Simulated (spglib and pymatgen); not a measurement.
An unreduced description of a crystal follows.

```
Li2H6PtO6
1.0
    8.25699    -4.76718    -4.82484
    0.00000     0.00000    -4.82484
    5.50466     0.00000     4.82484
H Li O Pt
6 2 6 1
Direct
  0.01102   0.60747   0.85166
  0.54293   0.44132   0.21742
  0.76718   0.41707   0.64700
  0.66485   0.19215   0.31975
  0.23527   0.58322   0.28124
  0.11335   0.83239   0.17891
  0.55577   0.28962   0.74933
  0.22243   0.73492   0.74933
  0.57703   0.40991   0.06065
  0.88985   0.92370   0.43576
  0.88835   0.10084   0.06290
  0.20117   0.61463   0.43801
  0.20192   0.84881   0.12444
  0.57628   0.17573   0.37422
  0.88910   0.01227   0.74933
```

Determine the space group and list the independent atoms.

Trigonal, point group -3, Pearson symbol hP15; the primitive cell holds 15 atoms. Sites, in one of the equivalent choices of origin:

Space group P-3 (No. 147); a = b = 5.505 Å, c = 4.825 Å, α = β = 90.00°, γ = 120.00°

```json
[
 {"atom": "Li", "site": "2d", "symmetry": "3..", "x": "0.6667", "y": "0.3333", "z": "0.0560"},
 {"atom": "H", "site": "6g", "symmetry": "1", "x": "0.1219", "y": "0.3462", "z": "0.3852"},
 {"atom": "Pt", "site": "1a", "symmetry": "-3..", "x": "0.0000", "y": "0.0000", "z": "0.0000"},
 {"atom": "O", "site": "6g", "symmetry": "1", "x": "0.3128", "y": "0.0008", "z": "0.2258"}
]
```

The structure is the DFT-relaxed one (GGA, GGA+U or r2SCAN) of Materials Project entry mp-1104879. Analysis: spglib and pymatgen, 0.01 Å.
